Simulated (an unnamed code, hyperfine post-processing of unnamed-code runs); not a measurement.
# Li3VP2O8: paramagnetic NMR shifts, part 2 of 2

How far does V shift the 7Li, 31P and 17O resonances of Li3VP2O8 at 298 K?

DFT, PBEsol+U, plane-wave PAW, default files, collinear spin, scalar-relativistic.

So far. Step 2 (Saturated spin state): Spin density in the ab plane at fractional z = 0.000, with atoms of V and O and Li within 0.2 Å of it.

## 3. Reversing single moments

Above the ordering point the moments are not free: their couplings set the Weiss constant, which scales every shift. Reversing one ion measures these couplings, and shows at once how much of each shift that ion sends.

File input.yaml:

```yaml
crystal:
  lattice:
    - [4.932362, 0.0, 0.0]
    - [0.0, 8.865731, 0.0]
    - [-4.445713, 0.0, 6.484609]
  atoms:
    - { symbol: V, position: [0.5, 0.0, 0.0], spin: -1.6 }
    - { symbol: V, position: [0.5, 0.5, 0.5], spin: 1.6 }
    - { symbol: P, position: [0.8112529984, 0.8185415199, 0.7820582667] }
    - { symbol: P, position: [0.1887470016, 0.3185415199, 0.7179417333] }
    - { symbol: P, position: [0.8112529984, 0.6814584801, 0.2820582667] }
    - { symbol: P, position: [0.1887470016, 0.1814584801, 0.2179417333] }
    - { symbol: O, position: [0.1756198492, 0.1442527217, 0.7443845097] }
    - { symbol: O, position: [0.7453767706, 0.9028524885, 0.5937401035] }
    - { symbol: O, position: [0.5332765914, 0.6429870991, 0.3143063008] }
    - { symbol: O, position: [0.1523902902, 0.8662832047, 0.9779160601] }
    - { symbol: O, position: [0.4667234086, 0.1429870991, 0.1856936992] }
    - { symbol: O, position: [0.8476097098, 0.3662832047, 0.5220839399] }
    - { symbol: O, position: [0.2546232294, 0.4028524885, 0.9062598965] }
    - { symbol: O, position: [0.8243801508, 0.6442527217, 0.7556154903] }
    - { symbol: O, position: [0.8243801508, 0.8557472783, 0.2556154903] }
    - { symbol: O, position: [0.7453767706, 0.5971475115, 0.0937401035] }
    - { symbol: O, position: [0.1523902902, 0.6337167953, 0.4779160601] }
    - { symbol: O, position: [0.1756198492, 0.3557472783, 0.2443845097] }
    - { symbol: O, position: [0.8476097098, 0.1337167953, 0.0220839399] }
    - { symbol: O, position: [0.4667234086, 0.3570129009, 0.6856936992] }
    - { symbol: O, position: [0.2546232294, 0.0971475115, 0.4062598965] }
    - { symbol: O, position: [0.5332765914, 0.8570129009, 0.8143063008] }
    - { symbol: Li, position: [0.3334583558, 0.8620811883, 0.3182770235] }
    - { symbol: Li, position: [0.6665416442, 0.3620811883, 0.1817229765] }
    - { symbol: Li, position: [0.0, 0.0, 0.5] }
    - { symbol: Li, position: [0.3334583558, 0.6379188117, 0.8182770235] }
    - { symbol: Li, position: [0.0, 0.5, 0.0] }
    - { symbol: Li, position: [0.6665416442, 0.1379188117, 0.6817229765] }
magnetization:
  spin_polarized: true
kpoints:
  mp_grid: { grid: [6, 3, 4] }
scf:
  lower_state_search: "off"
  occupations: { method: fermi_dirac, width: 0.02 }
hamiltonian:
  xc: pbesol
  hubbard: [{ species: V, l: d, u_eff: 3.25 }]
output:
  efg:
    contact_densities: true
    quadrupole_moments_barn: { V: -0.052, O: -0.02558, Li: -0.0401 }
  forces: false
```

Launch:

```console
dft run input.yaml --threads 4 --pin off --max-ram 16384MiB --backend cpu --events-out ev --progress --plain --runs-dir out
```

The log of the run:

```text
[a pick of lines, long numbers rounded; other set-up, energy and force rows are left out]
[...]
atom   1  V  V_zz =    +6.400046   η = 0.6324   by run symmetry: allowed   C_q = -8.0471 MHz
[...]
atom   2  V  V_zz =    +6.400056   η = 0.6324   by run symmetry: allowed   C_q = -8.0471 MHz
[...]
atom   3  P  V_zz =    -1.653929   η = 0.5294   by run symmetry: allowed
[...]
atom   4  P  V_zz =    -1.653953   η = 0.5294   by run symmetry: allowed
[...]
atom   5  P  V_zz =    -1.653953   η = 0.5294   by run symmetry: allowed
[...]
atom   6  P  V_zz =    -1.653929   η = 0.5294   by run symmetry: allowed
[...]
atom   7  O  V_zz =    +9.205236   η = 0.2452   by run symmetry: allowed   C_q = -5.6936 MHz
[...]
atom   8  O  V_zz =    +7.957951   η = 0.1058   by run symmetry: allowed   C_q = -4.9222 MHz
[...]
atom   9  O  V_zz =    +9.319681   η = 0.3503   by run symmetry: allowed   C_q = -5.7644 MHz
[...]
atom  14  O  V_zz =    +9.205259   η = 0.2452   by run symmetry: allowed   C_q = -5.6937 MHz
[...]
atom  19  O  V_zz =    +8.925991   η = 0.2216   by run symmetry: allowed   C_q = -5.5209 MHz
[...]
atom  20  O  V_zz =    +9.319681   η = 0.3503   by run symmetry: allowed   C_q = -5.7644 MHz
[...]
atom  21  O  V_zz =    +7.957951   η = 0.1058   by run symmetry: allowed   C_q = -4.9222 MHz
[...]
atom  22  O  V_zz =    +9.319617   η = 0.3503   by run symmetry: allowed   C_q = -5.7644 MHz
[...]
atom  23  Li V_zz =    +0.214109   η = 0.4615   by run symmetry: allowed   C_q = -0.2076 MHz
[...]
atom  24  Li V_zz =    +0.214109   η = 0.4615   by run symmetry: allowed   C_q = -0.2076 MHz
[...]
atom  25  Li V_zz =    +0.300183   η = 0.3370   by run symmetry: allowed   C_q = -0.2911 MHz
[...]
atom  26  Li V_zz =    +0.214109   η = 0.4615   by run symmetry: allowed   C_q = -0.2076 MHz
[...]
atom  27  Li V_zz =    +0.300182   η = 0.3370   by run symmetry: allowed   C_q = -0.2911 MHz
[...]
atom  28  Li V_zz =    +0.214109   η = 0.4615   by run symmetry: allowed   C_q = -0.2076 MHz
[...]
Occupation matrices written to <dir>
```

It took 2 min on 4 threads of Intel Xeon Platinum 8259CL at 2.50GHz (Skylake/Cascade Lake), shared host; peak memory 2.6 GiB.

The parallel state has -18943.7644 eV at zero smearing. Each flip reverses one ion with all its periodic images. It gives an energy and, by half the change of the contact field, the share of that set of ions in each shift at 298 K (ppm; atoms of one site can get unlike shares):

```csv
atom reversed,energy (eV),change (meV),Li(1),Li(2),P,O(1),O(2),O(3),O(4)
V1,-18943.7617,2.7,-3.1 / 20,1.3 / 27,569 / 4290,-2450 / 45,95 / 128,-1670 / 389,-901 / -84
```

In mean-field theory Θ = ΔE (S + 1) / (6 S k_B): Θ = 11 K. Couplings between an ion and its own images are missing, and in this cell images lie no farther than 1.2 times the shortest distance between magnetic ions, so couplings that may matter are lost and this Θ is not relied on. Θ = 0 is used for the shifts.

## 4. Cost against result

Spin transfer to the ligands hangs on how far the functional delocalises the open shell, so other levels show how much the fields depend on it.

Contact fields (T) with all moments parallel; times on 4 threads of Intel Xeon Platinum 8259CL at 2.50GHz (Skylake/Cascade Lake), shared host.

```csv
level,moment (μB),time,Li(1),Li(2),P,O(1),O(2),O(3)
PBEsol +U V 3.25 eV,4.00,90 s,0.00562,0.00957,1.62,-0.800,0.0739,-0.426
PBEsol,4.00,55 s,0.0102,0.00804,2.39,-0.594,0.105,-0.125
PBEsol +U V 2 eV,4.00,68 s,0.00631,0.00927,1.85,-0.738,0.0787,-0.315
```

## 5. Scaling to the paramagnet

The shift is δ = B · g μB (S + 1) / (3 k_B (T − Θ)) with g = 2; at 298 K and Θ = 0 K one tesla gives 3005 ppm. The anisotropy is a sum over point dipoles on the V ions, scaled alike; on atoms bound to V, spin in their own p shell adds an anisotropy that this leaves out.

```csv
site,nucleus,δ_iso (ppm),with the calculated Θ,reduced anisotropy (ppm),asymmetry
Li(1),7Li,17,18,267,0.84
Li(2),7Li,29,30,493,0.14
P,31P,4860,5040,-374,0.67
O(1),17O,-2410,-2490,1150,0.07
O(2),17O,222,230,192,0.32
O(3),17O,-1280,-1330,1400,0.10
O(4),17O,-985,-1020,1340,0.13
```

The reduced anisotropy is δ_zz − δ_iso, with zz the principal value farthest from δ_iso. The Weiss constant adds its own doubt: exchange couplings from semilocal functionals with a U can miss even their sign, and a Θ lower by 100 K would lower every shift by 25 %.

7Li MAS at 7.05 T (116.7 MHz), 40 kHz, 298 K; contact and dipolar shift alone, no orbital or quadrupolar part; lines under 1.5 % of the strongest are left out. NMR lines, with heights relative to the strongest:

```csv
position (ppm),label,intensity
-326.0,Li(1) -1,5.3
-314.1,Li(2) -1,7.6
16.9,Li(1) centre,100
28.8,Li(2) centre,41
359.8,Li(1) +1,5.0
371.6,Li(2) +1,5.0
714.5,Li(2) +2,1.7
```

31P MAS at 7.05 T (121.6 MHz), 40 kHz, 298 K; contact and dipolar shift alone, no orbital or quadrupolar part; lines under 1.5 % of the strongest are left out. Lines of the NMR spectrum (strongest = 100):

```csv
position (ppm),label,intensity
4201.5,P -2,2.1
4530.4,P -1,10
4859.3,P centre,100
5188.2,P +1,12
```

## 6. Outcome

- spin of V: 1.00
- Weiss constant, mean field (rough, not used): 11 K
- 7Li contact shift at 298 K, Θ = 0 K: 17, 29 ppm
- 31P contact shift at 298 K, Θ = 0 K: 4860 ppm
- 17O contact shift at 298 K, Θ = 0 K: -2410, 222, -1280, -985 ppm

At 298 K the V moments shift 7Li on Li(1) by 17 ppm, 7Li on Li(2) by 29 ppm, 31P on P by 4860 ppm, 17O on O(1) by -2410 ppm, 17O on O(2) by 222 ppm and 17O on O(3) by -1280 ppm, scaled with a pure Curie law. No measured Weiss constant is at hand, and the one from single flips is too rough to scale with, so the shifts are given for a pure Curie law; each 30 K of Θ would move them by about 10 %. The calculated Θ of 11 K would multiply them by 1.04. Over the levels shown that keep the moment, the field at Li(1) runs from 0.00562 T (PBEsol +U V 3.25 eV) to 0.0102 T (PBEsol). 1 further run of this session (trial settings, or flips that did not finish) is not shown. All this holds only well above the ordering temperature and the strongest exchange, neither of which is computed. The orbital (chemical) shift and the pseudocontact shift from g anisotropy are not included. The moment is taken as spin only; V in this state can carry an orbital part, which tends to lower the real effective moment. For anions bound to the magnetic ion the point-dipole anisotropy lacks the spin in their own p orbitals, and their lines are broad and relax fast. On O(4) total and valence fields differ by over a quarter of the total (by up to 0.56 times the total); that core part hangs on the functional and on the program's treatment of the cores, and where it exceeds the total neither size nor sign of the shift is settled. The dipole sum is for a spherical crystallite; bulk susceptibility, which broadens real lines, and quadrupolar couplings are left out.

[Logs are printed without paths, hosts, clocks, repeated set-up lines and the standing remarks that a program may print on its own settings, such as how far it seeks lower states.]

[Hosts, paths, dates, database ids (printed as entryN), source tags and the programs' standing remarks are cut or masked in the printed files.]
